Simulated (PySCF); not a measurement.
Gas-phase reaction: H2SiNH + SiH2 → NH3 + 2 SiH

Computed with PySCF and rigid-rotor harmonic-oscillator thermochemistry at 1 bar. † marks an energy on the PBE0/def2-TZVP geometry and frequencies; other levels use their own. 6-31G* has spherical d functions here. Open shells (unrestricted): SiH (multiplicity 2, electronic degeneracy 4); the rest are closed-shell singlets. Spin-orbit splitting is ignored; it lowers the true energy and changes the entropy of SiH. B3LYP is the form with VWN-RPA correlation. H2SiNH: computed as isolated molecules; such fragments, hydroxides, amides, oligomers or adducts are transient or little studied in the gas. The harmonic model lacks anharmonicity and excited electronic states, which grow with temperature; levels with a mode under 35 cm⁻¹ are left out.

```
level              ΔE electronic, kJ  ΔH°(298 K), kJ  ΔS°(298 K), J/K  ΔG°(1400 K), kJ
-----------------  -----------------  --------------  ---------------  ---------------
B3LYP/6-31G*                     230             243              136               57
HF/def2-TZVP†                    135             148              136              -37
PBE/def2-SVP                     249             261              136               77
r2SCAN/def2-TZVP†                254             267              136               82
LDA/def2-TZVP†                   298             311              136              126
```
ΔH° is lowest at HF/def2-TZVP† and highest at LDA/def2-TZVP†. No reference value is set beside these.
